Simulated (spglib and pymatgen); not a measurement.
```cif
data_Cu2Er2Sn2
_chemical_formula_sum 'Er2 Cu2 Sn2'
_space_group_name_H-M_alt 'P63mc'
_space_group_IT_number 186
_space_group_name_Hall 'P 6c -2c'
_cell_length_a 4.47873
_cell_length_b 4.47873
_cell_length_c 7.20999
_cell_angle_alpha 90.000
_cell_angle_beta 90.000
_cell_angle_gamma 120.000
loop_
_atom_site_label
_atom_site_type_symbol
_atom_site_symmetry_multiplicity
_atom_site_Wyckoff_symbol
_atom_site_fract_x
_atom_site_fract_y
_atom_site_fract_z
_atom_site_occupancy
Er1 Er 2 a 0.00000 0.00000 0.49796 1
Cu1 Cu 2 b 0.66667 0.33333 0.32661 1
Sn1 Sn 2 b 0.33333 0.66667 0.22843 1
```

Question: What layers does a cut along (001) meet, and what is the surface unit cell?

Answer: Surface mesh 4.479 Å × 4.479 Å, angle 120.0°, area 17.37 Å². The stacking repeats (up to a lateral shift) every 7.210 Å. Layers (atoms within 0.1 Å grouped), per mesh:

| layer | height (Å) | atoms | gap to next (Å) |
|---|---|---|---|
| 1 | 0.00 | Sn | 0.71 |
| 2 | 0.71 | Cu | 1.24 |
| 3 | 1.94 | Er | 1.66 |
| 4 | 3.60 | Sn | 0.71 |
| 5 | 4.31 | Cu | 1.24 |
| 6 | 5.55 | Er | 1.66 |

The structure is the DFT-relaxed one (GGA, GGA+U or r2SCAN) of Materials Project entry mp-1206800. By spglib and pymatgen, symprec 0.01 Å.
